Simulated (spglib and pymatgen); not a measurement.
```
CELL_PARAMETERS angstrom
      7.79174     0.00000     0.00000
     -3.89587     6.74784     0.00000
      0.00000     0.00000     3.76749
ATOMIC_POSITIONS crystal
  Yb 0.00000 0.59889 0.00000
  Yb 0.59889 0.00000 0.00000
  Yb 0.40111 0.40111 0.00000
  Sn 0.73065 0.73065 0.50000
  Sn 0.00000 0.26935 0.50000
  Sn 0.26935 0.00000 0.50000
  Pd 0.33333 0.66667 0.50000
  Pd 0.66667 0.33333 0.50000
  Pd 0.00000 0.00000 0.00000
```

Problem. Write the same structure as an XYZ file.

Solution. 
```xyz
9
Lattice="7.7917 0.0000 0.0000 -3.8959 6.7478 0.0000 0.0000 0.0000 3.7675" Properties=species:S:1:pos:R:3 pbc="T T T"
Yb    -2.3332     4.0412     0.0000
Yb     4.6664     0.0000     0.0000
Yb     1.5627     2.7066     0.0000
Sn     2.8465     4.9303     1.8837
Sn    -1.0494     1.8175     1.8837
Sn     2.0987     0.0000     1.8837
Pd     0.0000     4.4986     1.8837
Pd     3.8959     2.2493     1.8837
Pd     0.0000     0.0000     0.0000
```

Coordinates from mp-4106 of the Materials Project (computed, not measured). By spglib and pymatgen, symprec 0.01 Å.
